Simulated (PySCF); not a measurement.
Gas-phase reaction: 3 AlCH3 + 2 C2H6 → 3 AlH(CH3)2 + C

Energies from PySCF, thermal terms from the rigid-rotor harmonic-oscillator model, ideal gas at 1 bar. † marks an energy on the PBE0/def2-TZVP geometry and frequencies; other levels use their own. MP2 freezes the core. Open shells (unrestricted): C (multiplicity 3); the rest are closed-shell singlets. Spin-orbit splitting is ignored; it lowers the true energy and changes the entropy of C. B3LYP is the form with VWN-RPA correlation. AlCH3, AlH(CH3)2: computed as isolated molecules; such fragments, hydroxides, amides, oligomers or adducts are transient or little studied in the gas. MP2 isn't extrapolated to the basis-set limit.

```csv
level,"ΔH°(298 K), kJ"
B3LYP/def2-TZVP†,370
BLYP/def2-TZVP†,?
M06-2X/def2-TZVP†,?
MP2/def2-TZVPP†,?
PBE/def2-SVP,415
PBE0/def2-QZVP†,369
PBE0/def2-SVP†,?
r2SCAN/def2-TZVP†,306
LDA/def2-TZVP†,450
```

Question: What belongs in the gaps?

Answer: 
- BLYP/def2-TZVP†, ΔH°(298 K), kJ: 390
- M06-2X/def2-TZVP†, ΔH°(298 K), kJ: 370
- MP2/def2-TZVPP†, ΔH°(298 K), kJ: 336
- PBE0/def2-SVP†, ΔH°(298 K), kJ: 385
